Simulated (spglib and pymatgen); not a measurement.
Space group Imm2 (No. 44); a = 4.415 Å, b = 21.170 Å, c = 7.657 Å, α = 90.00°, β = 90.00°, γ = 90.00°

```tsv
atom	site	symmetry	x	y	z
Y	2a	mm2	0.0000	0.0000	0.4661
Y	4d	m..	0.0000	0.3335	0.4644
Y	2b	mm2	0.5000	0.0000	0.0483
Y	4d	m..	0.0000	0.1673	0.5429
Ge	4d	m..	0.0000	0.0650	0.8461
Ge	4d	m..	0.0000	0.2347	0.1620
Ge	4d	m..	0.5000	0.0939	0.3444
Pd	4d	m..	0.0000	0.1042	0.1739
Pd	4d	m..	0.5000	0.2329	0.3330
Pd	4d	m..	0.0000	0.4281	0.1768
```

Task: Do the factor-group analysis of the Γ-point phonons.

Result: Point group mm2, 18 atoms in the primitive cell, 54 modes. Γ = 18A1 + 8A2 + 10B1 + 18B2. Acoustic: A1 + B1 + B2. IR active: 17A1 + 9B1 + 17B2. Raman active: 17A1 + 8A2 + 9B1 + 17B2. Silent: none. (Labels as in phonopy's character tables, standard setting.)

Task: Can this crystal be polar, piezoelectric or chiral, and how many independent tensor components has it?

Result: 
```
Item                                                                                   Result
------------------------  -------------------------------------------------------------------
Point group                                                                               mm2
Centre of inversion                                                                        no
Chiral (Sohncke) group                                                                     no
Spontaneous polarisation                                                allowed, components z
Dielectric tensor                                       3 independent; non-zero ε11, ε22, ε33
Piezoelectric tensor                          5 independent; non-zero d15, d24, d31, d32, d33
Elastic tensor            9 independent; non-zero C11, C12, C13, C22, C23, C33, C44, C55, C66
```

(Cartesian frame: a along x, b in the xy plane; Voigt indices.)

Coordinates from mp-1190225 of the Materials Project (computed, not measured). (spglib and pymatgen; tolerance 0.01 Å.)
